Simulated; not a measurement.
**Fermi-contact shifts in Li3MnP2O8**

How far does Mn shift the 7Li, 31P and 17O resonances of Li3MnP2O8 at 320 K?

Method: DFT, PBEsol+U, plane-wave PAW, default files (PAW set soft_2), collinear spin, scalar-relativistic.

## 1. The starting structure

The structure is monoclinic, space group P2_1/m (No. 11). Conventional cell: a = 4.741 Å, b = 6.060 Å, c = 10.100 Å, α = 90.00°, β = 92.24°, γ = 90.00°. Mn has 6 O at 1.91 to 2.22 Å nearest. P has 4 O at 1.51 to 1.60 Å nearest. Nearest to P lie 4 O at 1.53 to 1.58 Å. Nearest to O lie 1 P at 1.56 Å and 1 Mn at 2.05 Å and 2 Li at 2.19 to 2.31 Å. O has 1 P at 1.56 Å and 2 Li at 2.08 to 2.17 Å and 1 Mn at 2.22 Å nearest. Nearest to O lie 1 P at 1.60 Å and 1 Mn at 1.91 Å and 2 Li at 2.15 Å. Farther neighbours and most contacts between anions are not listed.

The cell is a computed entry of the Materials Project; it need not be the form that is stable at ambient conditions. The atoms were relaxed beforehand at this level of theory at fixed cell, with all moments parallel.

## 2. Saturated spin state

The hyperfine field is read from the state with all Mn moments parallel, which stands for the saturated paramagnet. A Hubbard U holds the open shell closer to the ion than the plain functional does, which changes how much spin reaches the ligands.

input.yaml reads:

```yaml
crystal:
  lattice:
    - [4.7405049286, 0.0, 0.0]
    - [0.0, 6.05966, 0.0]
    - [-0.3944990621, 0.0, 10.0920245775]
  atoms:
    - { symbol: Mn, position: [0.0329004275, 0.75, 0.7141642595], spin: 4.0 }
    - { symbol: Mn, position: [0.9670995725, 0.25, 0.2858357405], spin: 4.0 }
    - { symbol: P, position: [0.0642301493, 0.25, 0.5900709561] }
    - { symbol: P, position: [0.9357698507, 0.75, 0.4099290439] }
    - { symbol: P, position: [0.5959210906, 0.75, 0.8928873079] }
    - { symbol: P, position: [0.4040789094, 0.25, 0.1071126921] }
    - { symbol: O, position: [0.2029886561, 0.0448735079, 0.6590022501] }
    - { symbol: O, position: [0.2029886561, 0.4551264921, 0.6590022501] }
    - { symbol: O, position: [0.7970113439, 0.5448735079, 0.3409977499] }
    - { symbol: O, position: [0.7970113439, 0.9551264921, 0.3409977499] }
    - { symbol: O, position: [0.7291469535, 0.5471712163, 0.8239781843] }
    - { symbol: O, position: [0.7291469535, 0.9528287837, 0.8239781843] }
    - { symbol: O, position: [0.2708530465, 0.0471712163, 0.1760218157] }
    - { symbol: O, position: [0.2708530465, 0.4528287837, 0.1760218157] }
    - { symbol: O, position: [0.8048499945, 0.75, 0.5537451149] }
    - { symbol: O, position: [0.1951500055, 0.25, 0.4462548851] }
    - { symbol: O, position: [0.7448751173, 0.25, 0.5816005298] }
    - { symbol: O, position: [0.2551248827, 0.75, 0.4183994702] }
    - { symbol: O, position: [0.2629684611, 0.75, 0.878436582] }
    - { symbol: O, position: [0.7370315389, 0.25, 0.121563418] }
    - { symbol: O, position: [0.3080733117, 0.25, 0.960508365] }
    - { symbol: O, position: [0.6919266883, 0.75, 0.039491635] }
    - { symbol: Li, position: [0.5, 0.0, 0.5] }
    - { symbol: Li, position: [0.5, 0.5, 0.5] }
    - { symbol: Li, position: [0.5214906263, 0.25, 0.787354391] }
    - { symbol: Li, position: [0.4785093737, 0.75, 0.212645609] }
    - { symbol: Li, position: [0.0, 0.0, 0.0] }
    - { symbol: Li, position: [0.0, 0.5, 0.0] }
magnetization:
  spin_polarized: true
kpoints:
  mp_grid: { grid: [5, 4, 2] }
scf:
  lower_state_search: "off"
  occupations: { method: fermi_dirac, width: 0.02 }
hamiltonian:
  xc: pbesol
  hubbard: [{ species: Mn, l: d, u_eff: 3.9 }]
output:
  efg:
    contact_densities: true
    quadrupole_moments_barn: { Mn: 0.33, O: -0.02558, Li: -0.0401 }
  forces: false
  write_density: true
  write_potential: true
  elf: true
  volumetric_format: npy
```

The run is started by

```
$ dft run input.yaml --threads 4 --pin off --max-ram 16384MiB --backend cpu --events-out ev --progress --plain --runs-dir out
```

Numbers of over 12 decimals in the logs are rounded to 6 here.

The program printed:

```text
[a pick of lines, long numbers rounded; other set-up, energy and force rows are left out]
Functional definition: PBEsol
Crystal: 28 atoms, lattice volume = 289.902 Å³
Basis set: ecut = 420 eV, 5657 PW (Γ)
Symmetry: 4 space group operations
Magnetic group: BNS 11.50 (UNI 57), of the structure as read, at distance tolerance 6.6e-5 Å
k-points: 18 of 40
Functional: x = pbesol(κ = 0.804, μ = 0.123457), c = pbesol(β = 0.046)
SCF iter   1: F=—  HF=-20935.597219 eV  |F-HF|=—  |Δ(HF+E_count)|=         —  Δρ=2.54e-1 (↑1.02e-1 ↓2.54e-1)  dr2=4.57e2  dr2_m=1.72e1  M=3.230 μB ∫|m|=3.809 μB  β_m=0.30  ethr=3.10e-3  ⟨swp⟩=6.8  Hψ=18748  notcnv=0  defer=272
preconditioner: auto → Kerker (q_TF=auto, 2.481 Å⁻¹)  [metal: Δε(μ)=0.011 eV  Ē_g=15.591 eV  σ=0.020 eV  W_gap=0.14  n_scr=72 (ndim 8)  ℏωp=25.4 eV  f_vac=0.000  D(μ)=18.94/eV (n_scr^D=200)]
SCF iter   2: F=—  HF=-20915.532966 eV  |F-HF|=—  |Δ(HF+E_count)|=    2.01e1  Δρ=6.97e-2 (↑6.97e-2 ↓6.74e-2)  dr2=3.75e1  dr2_m=8.05e-1  M=8.000 μB ∫|m|=8.386 μB  β_m=0.30  ethr=3.10e-3  ⟨swp⟩=5.1  Hψ=11977  notcnv=0  defer=798
preconditioner: auto → Resta (q_TF=auto, 2.481 Å⁻¹)  ε∞=3.5  [insulator: Δε(μ)=0.326 eV  Ē_g=16.188 eV  σ=0.020 eV  W_gap=1.00  n_scr=72 (ndim 8)  ℏωp=25.4 eV  f_vac=0.000  D(μ)=0.00/eV (n_scr^D=0)  ε∞_Penn≈3.5]
SCF iter   3: F=—  HF=-20909.004171 eV  |F-HF|=—  |Δ(HF+E_count)|=    6.53e0  Δρ=4.14e-2 (↑3.44e-2 ↓4.14e-2)  dr2=1.09e1  dr2_m=5.16e-1  M=8.000 μB ∫|m|=8.520 μB  β_m=0.30  ethr=3.10e-3  ⟨swp⟩=4.2  Hψ=8316  notcnv=0  defer=849
SCF iter   4: F=—  HF=-20907.617371 eV  |F-HF|=—  |Δ(HF+E_count)|=    1.39e0  Δρ=2.29e-2 (↑1.88e-2 ↓2.29e-2)  dr2=2.31e0  dr2_m=4.41e-1  M=8.000 μB ∫|m|=8.664 μB  β_m=0.40  ethr=3.10e-3  ⟨swp⟩=3.1  Hψ=8169  notcnv=0  defer=863
SCF iter   5: F=—  HF=-20907.894347 eV  |F-HF|=—  |Δ(HF+E_count)|=   2.77e-1  Δρ=1.26e-2 (↑9.57e-3 ↓1.26e-2)  dr2=6.27e-1  dr2_m=1.15e-1  M=8.000 μB ∫|m|=8.680 μB  β_m=0.56  ethr=1.41e-3  ⟨swp⟩=3.0  Hψ=5429  notcnv=0  defer=863
SCF iter   6: F=—  HF=-20908.124875 eV  |F-HF|=—  |Δ(HF+E_count)|=   2.31e-1  Δρ=2.15e-3 (↑2.15e-3 ↓2.05e-3)  dr2=5.37e-2  dr2_m=1.41e-3  M=8.000 μB ∫|m|=8.697 μB  β_m=0.60  ethr=3.83e-4  ⟨swp⟩=3.2  Hψ=7384  notcnv=0  defer=847
SCF iter   7: F=—  HF=-20908.125555 eV  |F-HF|=—  |Δ(HF+E_count)|=   6.80e-4  Δρ=1.31e-3 (↑1.31e-3 ↓9.53e-4)  dr2=1.24e-2  dr2_m=6.83e-4  M=8.000 μB ∫|m|=8.686 μB  β_m=0.64  ethr=3.28e-5  ⟨swp⟩=3.5  Hψ=6501  notcnv=0  defer=847
SCF iter   8: F=—  HF=-20908.128542 eV  |F-HF|=—  |Δ(HF+E_count)|=   2.99e-3  Δρ=4.90e-4 (↑3.47e-4 ↓4.90e-4)  dr2=2.03e-3  dr2_m=8.23e-5  M=8.000 μB ∫|m|=8.682 μB  β_m=0.82  ethr=7.57e-6  ⟨swp⟩=2.5  Hψ=5515  notcnv=0  defer=847
SCF iter   9: F=—  HF=-20908.130337 eV  |F-HF|=—  |Δ(HF+E_count)|=   1.79e-3  Δρ=3.27e-4 (↑3.27e-4 ↓3.00e-4)  dr2=9.56e-4  dr2_m=2.93e-6  M=8.000 μB ∫|m|=8.677 μB  β_m=0.72  ethr=1.24e-6  ⟨swp⟩=2.5  Hψ=6077  notcnv=0  defer=847
SCF iter  10: F=—  HF=-20908.130355 eV  |F-HF|=—  |Δ(HF+E_count)|=   1.89e-5  Δρ=1.07e-4 (↑1.07e-4 ↓5.91e-5)  dr2=6.15e-5  dr2_m=3.31e-6  M=8.000 μB ∫|m|=8.674 μB  β_m=0.74  ethr=5.83e-7  ⟨swp⟩=2.4  Hψ=5924  notcnv=0  defer=847
SCF iter  11: F=—  HF=-20908.130568 eV  |F-HF|=—  |Δ(HF+E_count)|=   2.13e-4  Δρ=6.01e-5 (↑6.01e-5 ↓3.38e-5)  dr2=1.83e-5  dr2_m=1.20e-6  M=8.000 μB ∫|m|=8.673 μB  β_m=0.78  ethr=3.75e-8  ⟨swp⟩=2.7  Hψ=6396  notcnv=0  defer=847
SCF iter  12: F=—  HF=-20908.130571 eV  |F-HF|=—  |Δ(HF+E_count)|=   2.99e-6  Δρ=2.41e-5 (↑2.41e-5 ↓1.86e-5)  dr2=4.58e-6  dr2_m=1.01e-7  M=8.000 μB ∫|m|=8.673 μB  β_m=0.76  ethr=1.12e-8  ⟨swp⟩=2.1  Hψ=6140  notcnv=0  defer=847
SCF iter  13: F=—  HF=-20908.130572 eV  |F-HF|=—  |Δ(HF+E_count)|=   1.38e-6  Δρ=1.24e-5 (↑1.24e-5 ↓5.85e-6)  dr2=8.22e-7  dr2_m=4.94e-8  M=8.000 μB ∫|m|=8.673 μB  β_m=0.76  ethr=2.80e-9  ⟨swp⟩=2.5  Hψ=5664  notcnv=0  defer=847
SCF iter  14: F=—  HF=-20908.130573 eV  |F-HF|=—  |Δ(HF+E_count)|=   1.21e-7  Δρ=3.96e-6 (↑3.83e-6 ↓3.96e-6)  dr2=1.44e-7  dr2_m=1.50e-9  M=8.000 μB ∫|m|=8.673 μB  β_m=0.74  ethr=5.01e-10  ⟨swp⟩=2.2  Hψ=6221  notcnv=0  defer=847
SCF iter  15: F=-20908.130573 eV  HF=-20908.130573 eV  |F-HF|=1.80e-8  |Δ(HF+E_count)|=   3.23e-9  Δρ=1.97e-6 (↑1.97e-6 ↓1.54e-6)  dr2=2.95e-8  dr2_m=4.82e-10  M=8.000 μB ∫|m|=8.673 μB  ethr=6.10e-11  ⟨swp⟩=16.6  Hψ=23172  notcnv=0
SCF 1 converged in 15 iterations: F = -20908.130573 eV  dr2 = 2.95e-8
SCF converged after 15 iterations
Magnetization: 8.0000 μB (86.0000 up, 78.0000 down)
Absolute magnetization: 8.6906 μB (∫|ρ↑−ρ↓|, with the PAW one-centre terms)
Per-site moments (μB) at R_I (Å): [(3.393896, 0.788825), (3.393896, 0.788825), (0.00441779, 0.624104), (0.00441779, 0.624104), (0.00192293, 0.631927), (0.00192293, 0.631927), (-0.00723146, 0.642577), (-0.00723146, 0.642577), (-0.00723146, 0.642577), (-0.00723146, 0.642577), (0.024175, 0.642784), (0.024175, 0.642784), (0.024175, 0.642784), (0.024175, 0.642784), (-0.036178, 0.660691), (-0.036178, 0.660691), (0.00013085 [...]
Free energy (F): -20908.130573 eV
Fermi energy:    5.273509 eV
--- PAW observables at the nuclei: V_zz in 10²¹ V/m², potentials from the cell's mean, atoms counted from 1 ---
  atom   1  Mn V_zz =    +4.644361   η = 0.1789   by run symmetry: allowed   C_q = +37.0590 MHz
[...]
electrostatic potential = -619.918034 V   contact ρ = 2142.754564 e/Å³   contact ρ_s (e/Å³): all electrons +0.299943, valence +0.275737
  atom  11  O  V_zz =    +7.248259   η = 0.4474   by run symmetry: allowed   C_q = -4.4832 MHz
            electrostatic potential = -620.472061 V   contact ρ = 2143.343854 e/Å³   contact ρ_s (e/Å³): all electrons +0.321078, valence +0.364327
  atom  12  O  V_zz =    +7.248259   η = 0.4474   by run symmetry: allowed   C_q = -4.4832 MHz
            electrostatic potential = -620.472061 V   contact ρ = 2143.343854 e/Å³   contact ρ_s (e/Å³): all electrons +0.321078, valence +0.364327
  atom  13  O  V_zz =    +7.248259   η = 0.4474   by run symmetry: allowed   C_q = -4.4832 MHz
            electrostatic potential = -620.472061 V   contact ρ = 2143.343854 e/Å³   contact ρ_s (e/Å³): all electrons +0.321078, valence +0.364327
  atom  14  O  V_zz =    +7.248259   η = 0.4474   by run symmetry: allowed   C_q = -4.4832 MHz
            electrostatic potential = -620.472061 V   contact ρ = 2143.343854 e/Å³   contact ρ_s (e/Å³): all electrons +0.321078, valence +0.364327
  atom  15  O  V_zz =    +9.325109   η = 0.8269   by run symmetry: allowed   C_q = -5.7678 MHz
            electrostatic potential = -619.546001 V   contact ρ = 2142.690856 e/Å³   contact ρ_s (e/Å³): all electrons -0.073139, valence -0.145085
  atom  16  O  V_zz =    +9.325109   η = 0.8269   by run symmetry: allowed   C_q = -5.7678 MHz
            electrostatic potential = -619.546001 V   contact ρ = 2142.690856 e/Å³   contact ρ_s (e/Å³): all electrons -0.073139, valence -0.145085
  atom  17  O  V_zz =    +8.244446   η = 0.0955   by run symmetry: allowed   C_q = -5.0994 MHz
            electrostatic potential = -620.428216 V   contact ρ = 2142.932908 e/Å³   contact ρ_s (e/Å³): all electrons +0.016198, valence +0.016256
  atom  18  O  V_zz =    +8.244446   η = 0.0955   by run symmetry: allowed   C_q = -5.0994 MHz
            electrostatic potential = -620.428216 V   contact ρ = 2142.932908 e/Å³   contact ρ_s (e/Å³): all electrons +0.016198, valence +0.016256
  atom  19  O  V_zz =    +9.499480   η = 0.7678   by run symmetry: allowed   C_q = -5.8756 MHz
            electrostatic potential = -619.562432 V   contact ρ = 2142.646679 e/Å³   contact ρ_s (e/Å³): all electrons -0.065384, valence -0.125619
  atom  20  O  V_zz =    +9.499480   η = 0.7678   by run symmetry: allowed   C_q = -5.8756 MHz
            electrostatic potential = -619.562432 V   contact ρ = 2142.646679 e/Å³   contact ρ_s (e/Å³): all electrons -0.065384, valence -0.125619
  atom  21  O  V_zz =    +7.555845   η = 0.3143   by run symmetry: allowed   C_q = -4.6735 MHz
            electrostatic potential = -620.671893 V   contact ρ = 2143.132460 e/Å³   contact ρ_s (e/Å³): all electrons +0.014385, valence -0.012155
  atom  22  O  V_zz =    +7.555845   η = 0.3143   by run symmetry: allowed   C_q = -4.6735 MHz
            electrostatic potential = -620.671893 V   contact ρ = 2143.132460 e/Å³   contact ρ_s (e/Å³): all electrons +0.014385, valence -0.012155
  atom  23  Li V_zz =    -0.129710   η = 0.1642   by run symmetry: allowed   C_q = +0.1258 MHz
            electrostatic potential = -168.444668 V   contact ρ = 92.904652 e/Å³   contact ρ_s (e/Å³): all electrons +0.006788, valence +0.006750
  atom  24  Li V_zz =    -0.129710   η = 0.1642   by run symmetry: allowed   C_q = +0.1258 MHz
            electrostatic potential = -168.444668 V   contact ρ = 92.904652 e/Å³   contact ρ_s (e/Å³): all electrons +0.006788, valence +0.006750
  atom  25  Li V_zz =    +0.124598   η = 0.6388   by run symmetry: allowed   C_q = -0.1208 MHz
            electrostatic potential = -168.683287 V   contact ρ = 92.858358 e/Å³   contact ρ_s (e/Å³): all electrons +0.004848, valence +0.004812
  atom  26  Li V_zz =    +0.124598   η = 0.6388   by run symmetry: allowed   C_q = -0.1208 MHz
            electrostatic potential = -168.683287 V   contact ρ = 92.858358 e/Å³   contact ρ_s (e/Å³): all electrons +0.004848, valence +0.004812
  atom  27  Li V_zz =    +0.135004   η = 0.3840   by run symmetry: allowed   C_q = -0.1309 MHz
            electrostatic potential = -168.083287 V   contact ρ = 92.856350 e/Å³   contact ρ_s (e/Å³): all electrons +0.005461, valence +0.005357
  atom  28  Li V_zz =    +0.135004   η = 0.3840   by run symmetry: allowed   C_q = -0.1309 MHz
            electrostatic potential = -168.083287 V   contact ρ = 92.856350 e/Å³   contact ρ_s (e/Å³): all electrons +0.005461, valence +0.005357
--- Band table (eV; the first three rows and the last of 36) ---
  k-point 0 ↑: bands = ["-76.4025", "-76.4025", "-45.4503", "-45.4502", "-45.0995", "-45.0995", "-45.0990", "-45.0990", "-37.8779", "-37.8695", "-37.5728", "-37.5628", "-37.2716", "-37.2716", "-15.9569", "-15.5774", "-15.5192", "-15.3951", "-13.4689", "-13.1974", "-13.1936", "-13.1713", "-13.1330", "-13.1228", "-13.0868", "-12.9301", "-12.6622", "-12.6181", "-12.6089", "-12.5798", "-3.5925", "-3.1463", "-2.9283", "-2 [...]
  k-point 1 ↑: bands = ["-76.4025", "-76.4025", "-45.4503", "-45.4502", "-45.0995", "-45.0995", "-45.0990", "-45.0990", "-37.8780", "-37.8695", "-37.5728", "-37.5628", "-37.2716", "-37.2716", "-15.9502", "-15.6074", "-15.5089", "-15.3818", "-13.4620", "-13.2090", "-13.1932", "-13.1484", "-13.1444", "-13.1335", "-13.0821", "-12.9318", "-12.6702", "-12.6172", "-12.6097", "-12.5721", "-3.5606", "-3.1501", "-3.0160", "-2 [...]
  k-point 2 ↑: bands = ["-76.4025", "-76.4025", "-45.4503", "-45.4503", "-45.0995", "-45.0995", "-45.0990", "-45.0990", "-37.8767", "-37.8707", "-37.5714", "-37.5643", "-37.2716", "-37.2716", "-15.8979", "-15.6208", "-15.5054", "-15.4262", "-13.4676", "-13.2782", "-13.1834", "-13.1591", "-13.1435", "-13.0751", "-13.0541", "-12.9532", "-12.6885", "-12.6447", "-12.5804", "-12.5567", "-3.5223", "-3.2050", "-2.9216", "-2 [...]
  k-point 17 ↓: bands = ["-72.0731", "-72.0731", "-41.6098", "-41.6098", "-40.7564", "-40.7564", "-40.5445", "-40.5445", "-37.8728", "-37.8728", "-37.5662", "-37.5662", "-37.2701", "-37.2701", "-15.6692", "-15.6692", "-15.3301", "-15.3301", "-13.4988", "-13.4988", "-13.2790", "-13.2790", "-13.1877", "-13.1877", "-13.0392", "-13.0392", "-12.6390", "-12.6390", "-12.5205", "-12.5205", "-3.1140", "-3.1140", "-2.5017", "- [...]
Occupation matrices written to <dir>
```

Wall time 52 s (4 threads of Arm Neoverse V1, shared host); peak memory 1.7 GiB.

The cell holds 8.00 μB on 2 Mn, so S = 2.00. The contact field is B = (2μ₀/3) μB ρ_s, 7.769 T for 1 e/Å³, and A_iso = γB/(2πS) sums over all ions. The valence part leaves out the polarisation of the shells that the files keep in the core (H has none; for Li and Na most or all inner electrons count as valence):

| site | atom | atoms in cell | links to Mn | field (T) | valence part (T) | A_iso (MHz) |
| --- | --- | --- | --- | --- | --- | --- |
| Li(1) | 23 | 2 | 4 Mn through links of 111° (2) and 125° (2) | 0.0527 | 0.0524 | 0.436 |
| Li(2) | 25 | 2 | 4 Mn through links of 125° (2) and 135° (2) | 0.0377 | 0.0374 | 0.312 |
| Li(3) | 27 | 2 | 2 Mn through links of 96 to 99° (4) | 0.0424 | 0.0416 | 0.351 |
| P(1) | 3 | 2 | 3 Mn through links of 123 to 131° (3) | 2.39 | 2.34 | 20.6 |
| P(2) | 5 | 2 | 2 Mn through links of 94° (2) and 127° (1) | 0.893 | 0.871 | 7.71 |
| O(1) | 7 | 4 | bonded to 1 Mn at 2.05 Å | 2.33 | 2.14 | -6.73 |
| O(2) | 11 | 4 | bonded to 1 Mn at 2.22 Å | 2.49 | 2.83 | -7.20 |
| O(3) | 15 | 2 | bonded to 1 Mn at 1.91 Å | -0.568 | -1.13 | 1.64 |
| O(4) | 17 | 2 | no Mn within 3.2 Å | 0.126 | 0.126 | -0.363 |
| O(5) | 19 | 2 | bonded to 1 Mn at 1.95 Å | -0.508 | -0.976 | 1.47 |
| O(6) | 21 | 2 | no Mn within 3.2 Å | 0.112 | -0.0944 | -0.323 |

Spin density in the ac plane at fractional y = 0.250, with atoms of Mn and P and O and Li within 0.2 Å of it.

Ten even steps from '0' (-0.2 e/Å³) to '9' (5.6 e/Å³), each cell a mean:
```
00000000000000
00000000000000
00000000000000
00000000000000
00000000000000
00000000000000
00000000000000
00000000000000
00000000000000
00000000000000
00000000000000
00000000000000
00000000000000
00000000000000
00000000000000
10000000000012
72000000000149
72000000000037
10000000000001
00000000000000
00000000000000
00000000000000
00000000000000
00000000000000
```
Columns run along a (4.7 Å), rows up along c (10.1 Å). Atoms in or near the plane, at fractional coordinates: Mn at (0.97, 0.29), P at (0.06, 0.59), P at (0.40, 0.11), O at (0.20, 0.45), O at (0.74, 0.58), O at (0.74, 0.12), O at (0.31, 0.96), Li at (0.52, 0.79).

(Part 1 of 2 ends here.)

[Logs are printed without paths, hosts, clocks, repeated set-up lines and the standing remarks that a program may print on its own settings, such as how far it seeks lower states.]

[Hosts, paths, dates, database ids (printed as entryN), source tags and the programs' standing remarks are cut or masked in the printed files.]
